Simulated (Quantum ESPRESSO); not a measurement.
# Cost against accuracy: ecutwfc for Hf₅Sc₅Ge₆ (P1, 16 atoms in the cell)

Cell: a = 5.6560 Å, b = 7.9610 Å, c = 7.9610 Å, α = 119.86°, β = 90.00°, γ = 90.00°.

Method: PBEsol, PSlibrary PAW (PBE) pseudopotentials (plane waves; Quantum ESPRESSO 7.5).

Base settings: ecutwfc = 55 Ry; ecutrho = 440 Ry; occupations = smearing; smearing = methfessel-paxton; degauss = 0.019992 Ry; input_dft = pbesol; K_POINTS = automatic 3 3 3 0 0 0; conv_thr = 1e-10 Ry.

Misses are taken against the tightest run, 55 Ry, which need not be fully converged itself. The energy is the free energy per atom.

The count of work is k-points × plane waves × bands × iterations; it is no time, and leaves out set-up, grids and terms that scale otherwise. Core times come from one kind of shared machine and are given to one figure; runs under 30 s give none.

The starting cell comes from a database of computed structures (which also holds hypothetical and non-ambient phases and stackings), without a prior relaxation at this level. Its atoms were displaced at random from the sites of space group no. 38. In the base run, with a pressure of about -3 GPa the cell is away from its equilibrium volume at this level. In the base run, forces exceed 1 eV/Å. Without a gap this mesh is coarse (it stands for a supercell whose shortest vector is 17 Å).

```csv
ecutwfc,energy less reference (meV/atom),pressure less reference (GPa),largest difference in the force on any atom (eV/Å),count of work / reference,core time / reference (rough)
22 Ry (ecutrho: 440 Ry → 176 Ry),2957.85,-87.03,0.197,0.24,0.2
28 Ry (ecutrho: 440 Ry → 224 Ry),680.79,-25.16,0.159,0.32,0.4
33 Ry (ecutrho: 440 Ry → 264 Ry),198.42,-8.64,0.044,0.42,0.5
38 Ry (ecutrho: 440 Ry → 304 Ry),58.28,-2.21,0.011,0.53,0.6
55 Ry,0.00,0.00,0.000,1.0,1
```

The last two settings still differ by 58 meV/atom, so the table cannot show that the reference is converged.

The step from 22 Ry (ecutrho: 440 Ry → 176 Ry) to 38 Ry (ecutrho: 440 Ry → 304 Ry): it takes the miss in the energy from 3000 to 58 meV/atom, for 2.3 times the count of work and roughly 2 times the time.
